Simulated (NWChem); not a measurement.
|  | SMILES | formula | geometry optimised at |
|---|---|---|---|
| A | O[SiH2][SiH2]F | Si2H5OF | B3LYP/6-31G* (spherical d) |
| B | BC(F)(F)F | CH2BF3 | PBE0/def2-SVP |
| C | [SH][Zr]([Cl])([Cl])[Cl] | ZrHSCl3 | PBE0/def2-SVP |
| D | [Si@H]([SiH2]F)(C)F | CH6F2Si2 | PBE0/def2-SVP |

Question: Rank by dipole moment, lowest first, as NWChem gives it at r2SCAN0/def2-SVP; def2 core potentials past Kr. Flexible species stand in one conformer each, which need not be the lowest.

Answer: A (0.32 D), C (0.85 D), B (1.81 D), D (2.92 D)
